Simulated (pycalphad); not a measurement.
Computed with pycalphad from the COST 507 light-alloy database (1999), at 1 atm. The database dates from 1999; later assessments differ in places, in temperatures and in the compounds included. Phase fractions are per mole of atoms.

Task: Give the equilibrium state of Al-0.2441Mn-0.378Mg (wt.%) at 700 K.

Result: fcc, fraction 0.989, with 0.07 Mn, 0.38 Mg wt.%; AL12MN, fraction 0.011, with 14.5 Mn, no Mg wt.%.

Task: Give the equilibrium state of Al-0.2441Mn-0.378Mg (wt.%) at 775 K.

Result: 
```
T = 775.00 K, P = 101325 Pa, N = 1 mol of atoms
G = -29085 J/mol, H = 13026 J/mol, S = 54.34 J/(mol K)  (SER reference)
chemical potentials (J/mol): Al -28846, Mn -115361, Mg -61186
phase             fraction      x(Al)      x(Mn)      x(Mg)
FCC_A1              0.9997     0.9946     0.0012     0.0042
AL6MN               0.0003     0.8571     0.1429       none
```

Database names, with the compositions (at.%) that they take in these runs: AL6MN: Al 86 Mn 14; AL12MN: Al 92 Mn 8. FCC_A1 is fcc. An entry "none" or "no" means that the model of the phase leaves that element out.
